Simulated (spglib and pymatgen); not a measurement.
# Ce(ZnP)3 in P6₃/mmc

Space group P6₃/mmc (No. 194); a = b = 4.028 Å, c = 20.055 Å, α = β = 90.00°, γ = 120.00°

```tsv
atom	site	symmetry	x	y	z
Ce	2a	-3m.	0.0000	0.0000	0.0000
Zn	2d	-6m2	0.6667	0.3333	0.2500
Zn	4f	3m.	0.3333	0.6667	0.1306
P	4f	3m.	0.6667	0.3333	0.0885
P	2c	-6m2	0.3333	0.6667	0.2500
```

The cell is strained by +2 % along [001]; perpendicular directions and fractional coordinates are kept.

### Question
Give the symmetry of the changed crystal and its independent sites.

### Answer
Hexagonal, point group 6/mmm (order 24, from 24), Pearson symbol hP14. Geometry alone; nothing is said of energy. Sites in one of the equivalent settings:

Space group P6₃/mmc (No. 194); a = b = 4.028 Å, c = 20.457 Å, α = β = 90.00°, γ = 120.00°

| atom | site | symmetry | x | y | z |
|---|---|---|---|---|---|
| Ce | 2a | -3m. | 0.0000 | 0.0000 | 0.0000 |
| Zn | 2d | -6m2 | 0.6667 | 0.3333 | 0.2500 |
| Zn | 4f | 3m. | 0.3333 | 0.6667 | 0.1306 |
| P | 4f | 3m. | 0.6667 | 0.3333 | 0.0885 |
| P | 2c | -6m2 | 0.3333 | 0.6667 | 0.2500 |

The structure is the DFT-relaxed one (GGA, GGA+U or r2SCAN) of Materials Project entry mp-1213847. By spglib and pymatgen, symprec 0.01 Å.
